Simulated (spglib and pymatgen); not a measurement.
**Eu₂Ta₂O₇ in Cmcm**

Space group Cmcm (No. 63); a = 3.985 Å, b = 27.356 Å, c = 5.711 Å, α = β = γ = 90.00°

```tsv
atom	site	symmetry	x	y	z
Eu	4c	m2m	0.0000	0.7148	0.2500
Eu	4c	m2m	0.0000	0.4458	0.2500
Ta	4c	m2m	0.0000	0.1593	0.7500
Ta	4c	m2m	0.0000	0.0543	0.2500
O	8f	m..	0.0000	0.2080	0.5095
O	4c	m2m	0.0000	0.3495	0.2500
O	8f	m..	0.0000	0.1002	0.5094
O	4c	m2m	0.0000	0.5464	0.2500
O	4a	2/m..	0.0000	0.0000	0.0000
```

Question: Generate every atomic position in the conventional cell.

Answer: 44 atoms, in fractional coordinates:

| atom | x | y | z |
|---|---|---|---|
| Eu | 0.0000 | 0.2852 | 0.7500 |
| Eu | 0.0000 | 0.7148 | 0.2500 |
| Eu | 0.5000 | 0.2148 | 0.2500 |
| Eu | 0.5000 | 0.7852 | 0.7500 |
| Eu | 0.0000 | 0.4458 | 0.2500 |
| Eu | 0.0000 | 0.5542 | 0.7500 |
| Eu | 0.5000 | 0.0542 | 0.7500 |
| Eu | 0.5000 | 0.9458 | 0.2500 |
| Ta | 0.0000 | 0.1593 | 0.7500 |
| Ta | 0.0000 | 0.8407 | 0.2500 |
| Ta | 0.5000 | 0.3407 | 0.2500 |
| Ta | 0.5000 | 0.6593 | 0.7500 |
| Ta | 0.0000 | 0.0543 | 0.2500 |
| Ta | 0.0000 | 0.9457 | 0.7500 |
| Ta | 0.5000 | 0.4457 | 0.7500 |
| Ta | 0.5000 | 0.5543 | 0.2500 |
| O | 0.0000 | 0.2080 | 0.5095 |
| O | 0.0000 | 0.2080 | 0.9905 |
| O | 0.0000 | 0.7920 | 0.0095 |
| O | 0.0000 | 0.7920 | 0.4905 |
| O | 0.5000 | 0.2920 | 0.0095 |
| O | 0.5000 | 0.2920 | 0.4905 |
| O | 0.5000 | 0.7080 | 0.5095 |
| O | 0.5000 | 0.7080 | 0.9905 |
| O | 0.0000 | 0.3495 | 0.2500 |
| O | 0.0000 | 0.6505 | 0.7500 |
| O | 0.5000 | 0.1505 | 0.7500 |
| O | 0.5000 | 0.8495 | 0.2500 |
| O | 0.0000 | 0.1002 | 0.5094 |
| O | 0.0000 | 0.1002 | 0.9906 |
| O | 0.0000 | 0.8998 | 0.0094 |
| O | 0.0000 | 0.8998 | 0.4906 |
| O | 0.5000 | 0.3998 | 0.0094 |
| O | 0.5000 | 0.3998 | 0.4906 |
| O | 0.5000 | 0.6002 | 0.5094 |
| O | 0.5000 | 0.6002 | 0.9906 |
| O | 0.0000 | 0.4536 | 0.7500 |
| O | 0.0000 | 0.5464 | 0.2500 |
| O | 0.5000 | 0.0464 | 0.2500 |
| O | 0.5000 | 0.9536 | 0.7500 |
| O | 0.0000 | 0.0000 | 0.0000 |
| O | 0.0000 | 0.0000 | 0.5000 |
| O | 0.5000 | 0.5000 | 0.0000 |
| O | 0.5000 | 0.5000 | 0.5000 |

Structure: Materials Project mp-1191288, relaxed with DFT. Worked out with spglib and pymatgen to 0.01 Å.
